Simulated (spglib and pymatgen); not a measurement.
# SiAgPt5 in P4/mmm

Space group P4/mmm (No. 123); a = b = 3.9738 Å, c = 7.1037 Å, α = β = γ = 90.00°

| atom | site | symmetry | x | y | z |
|---|---|---|---|---|---|
| Si | 1b | 4/mmm | 0.0000 | 0.0000 | 0.5000 |
| Ag | 1c | 4/mmm | 0.5000 | 0.5000 | 0.0000 |
| Pt | 4i | 2mm. | 0.0000 | 0.5000 | 0.2958 |
| Pt | 1a | 4/mmm | 0.0000 | 0.0000 | 0.0000 |

In a 2×2×2 supercell of the conventional cell, repeated periodically, the Ag atom at (0.5000, 0.5000, 0.0000) of the first cell is removed; no atom relaxes.

Question: What space group results, and how do the sites split?

Answer: Tetragonal, point group 4/mmm (order 16, from 16), Pearson symbol tP55. Sites in one of the equivalent settings:

Space group P4/mmm (No. 123); a = b = 7.948 Å, c = 14.207 Å, α = β = γ = 90.00°

```tsv
atom	site	symmetry	x	y	z
Si	8r	..m	0.2500	0.2500	0.2500
Ag	1b	4/mmm	0.0000	0.0000	0.5000
Ag	2f	mmm.	0.0000	0.5000	0.0000
Ag	2e	mmm.	0.0000	0.5000	0.5000
Ag	1c	4/mmm	0.5000	0.5000	0.0000
Ag	1d	4/mmm	0.5000	0.5000	0.5000
Pt	8s	.m.	0.0000	0.2500	0.1479
Pt	8s	.m.	0.0000	0.2500	0.3521
Pt	8t	.m.	0.2500	0.5000	0.1479
Pt	8t	.m.	0.2500	0.5000	0.3521
Pt	4j	m.2m	0.2500	0.2500	0.0000
Pt	4k	m.2m	0.2500	0.2500	0.5000
```

Structure: Materials Project mp-1025220, relaxed with DFT. Analysis: spglib and pymatgen, 0.01 Å.
